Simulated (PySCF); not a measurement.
Vertical excitations of a molecule C4H5ClSi from TDDFT-PBE/def2-SVPD run with PySCF, as energy in eV (oscillator strength): 4.62 (0.000), 4.70 (0.000), 4.86 (0.224), 5.18 (0.034), 5.34 (0.000), 5.92 (0.002), 6.09 (0.325), 6.30 (0.002), 6.30 (0.284), 6.51 (0.094). Lowest triplet (TDA): 3.15 eV. The structure is a stationary point at r2SCAN-D4/def2-SVP. A frequency run showed that this geometry is not a minimum. Other conformers were not sampled.

Q: Which molecule gave these data?
A) C#C/C(Cl)=C\[SiH3]
B) [SiH3]C#C/C=C\Cl
C) C=CC#C[SiH2]Cl
D) C#CC(=C)[SiH2]Cl

A: C, C=CC#C[SiH2]Cl
